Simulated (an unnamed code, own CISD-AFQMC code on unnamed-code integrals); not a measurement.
CH2S, SMILES `C=S` (lower singlet) (charge 0, multiplicity 1). This singlet lies 1.88 eV below the relaxed triplet at the level composite: frozen-core CCSD(T) with HF/cc-pVQZ and the correlation energy extrapolated as X^-3 from cc-pVTZ and cc-pVQZ, plus phaseless AFQMC minus CCSD(T) in cc-pVTZ // B3LYP-D3(BJ)/def2-TZVP (unnamed code).

Z-matrix (Å, degrees):
```
C
H 1 1.0888
H 1 1.0888 2 115.51
S 1 1.6055 2 122.25 3 -180.00
```
Charge 0, spin multiplicity 1.

Frozen-core energies in cc-pVDZ from the unnamed code at a geometry from B3LYP-D3(BJ)/def2-TZVP; the HF reference has <S^2> = 0.00 (restricted, and unstable towards unrestricted orbitals) and the T1 diagnostic is 0.017.

| level | energy (Ha) |
|---|---|
| HF | -436.52918 |
| MP2 | -436.79521 |
| CCSD | -436.82137 |
| CCSD(T) | -436.83227 |

Question: Estimate the energies of CCSDT, CCSDT(Q), phaseless AFQMC, CISD trial (own CISD-AFQMC code on the unnamed code integrals; ±0.39 mHa) and CCSDTQ, and give each level's difference from CCSDTQ.

Answer: 
| level | energy (Ha) | difference from CCSDTQ (mHa) |
|---|---|---|
| MP2 | -436.79521 | 38.51 |
| CCSD | -436.82137 | 12.35 |
| CCSD(T) | -436.83227 | 1.45 |
| CCSDT | -436.83288 | 0.84 |
| CCSDT(Q) | -436.83378 | -0.06 |
| phaseless AFQMC, CISD trial (own CISD-AFQMC code on the unnamed code integrals; ±0.39 mHa) | -436.83334 | 0.38 |
| CCSDTQ | -436.83372 | 0.00 |
